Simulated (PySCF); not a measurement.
Gas-phase reaction: 4 InF + C2Cl4 = 4 InCl + C + CF4

Energies from PySCF (xtb for GFN2), thermal terms from the rigid-rotor harmonic-oscillator model, ideal gas at 1 bar. † marks an energy on the PBE0/def2-TZVP geometry and frequencies; other levels use their own. Open shells (unrestricted): C (multiplicity 3); the rest are closed-shell singlets. GFN2 has no spin-polarisation term. Spin-orbit splitting is ignored; it lowers the true energy and changes the entropy of C. B3LYP is the form with VWN-RPA correlation. In: scalar-relativistic def2 core potential, no spin-orbit coupling.

ωB97M-V/def2-TZVP† gives ΔH°(298 K) = 332 kJ.

Task: What do B3LYP/def2-TZVP†, GFN2-xTB, M06-2X/def2-TZVP† give?

Result: B3LYP/def2-TZVP†: 329 kJ; GFN2-xTB: 906 kJ; M06-2X/def2-TZVP†: 314 kJ. For scale, ΔH°(298 K) is 332 kJ at this level, 335 kJ at ωB97X-V/def2-TZVP†, and runs from -7 to 906 kJ over the 18 levels computed.
